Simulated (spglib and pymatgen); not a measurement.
## Zr3Sb: one structure

A powder of Zr₃Sb is tetragonal.

Simulated powder pattern, Mo Kα, λ = 0.71073 Å (kinematic, ideal powder, no thermal factors, no anomalous dispersion; the 18 strongest lines at most, above 1 %, up to 2θ = 45°):

```tsv
2θ (°)	I/Imax (%)
10.72	16
14.76	71
15.17	51
15.19	42
16.00	19
16.02	42
16.41	100
17.54	53
18.26	40
18.28	35
19.31	22
23.01	15
25.16	15
27.21	15
28.14	15
29.10	19
29.31	29
29.76	17
```

Question: What lattice and cell parameters give these lines?

Answer: Centring I, a = 11.4044 Å, b = 11.4044 Å, c = 5.7135 Å, α = 90.00°, β = 90.00°, γ = 90.00°. Lines: 10.72° (121)+(211), 14.76° (231)+(321), 15.17° (112), 15.19° (330), 16.00° (202), 16.02° (420)+(240), 16.41° (141)+(411), 17.54° (222), 18.26° (312)+(132), 18.28° (150)+(510), 19.31° (341)+(501), 23.01° (161)+(611), 25.16° (323)+(233), 27.21° (721)+(271), 28.14° (343)+(503), 29.10° (561)+(651), 29.31° (712)+(552), 29.76° (462)+(642). The structure behind the pattern has space group I-4 (No. 82); the lines alone need not fix it.

Structure: Materials Project mp-1105139, relaxed with DFT. Analysis: spglib and pymatgen, 0.01 Å.
